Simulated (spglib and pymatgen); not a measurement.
Space group P4/nmm, origin choice 1 (No. 129); a = b = 5.846 Å, c = 8.413 Å, α = β = γ = 90.00°

```json
[
 {"atom": "K", "site": "2a", "symmetry": "-4m2", "x": "0.0000", "y": "0.0000", "z": "0.0000"},
 {"atom": "Na", "site": "2c", "symmetry": "4mm", "x": "0.0000", "y": "0.5000", "z": "0.2415"},
 {"atom": "La", "site": "2b", "symmetry": "-4m2", "x": "0.5000", "y": "0.5000", "z": "0.5000"},
 {"atom": "Nb", "site": "2c", "symmetry": "4mm", "x": "0.5000", "y": "0.0000", "z": "0.2553"},
 {"atom": "O", "site": "2c", "symmetry": "4mm", "x": "0.5000", "y": "0.0000", "z": "0.0333"},
 {"atom": "O", "site": "8j", "symmetry": "..m", "x": "0.2708", "y": "0.2292", "z": "0.3271"}
]
```

**Question.** With the formal charges K +1, Na +1, La +3, Nb +5, O -2, give the electrostatic site potentials and the Ewald energy per formula unit.

**Answer.** Ewald energy -293.39 eV per KNaLaNbO5 (-28308 kJ/mol). Potentials: K (2a) -9.95 V, Na (2c) -15.88 V, La (2b) -28.30 V, Nb (2c) -48.86 V, O (2c) 23.08 V, O (8j) 23.20 V (zero of potential: the cell average). This is the point-charge term alone, without repulsion, polarisation or covalency.

Structure: Materials Project mp-10942, relaxed with DFT. By spglib and pymatgen, symprec 0.01 Å.
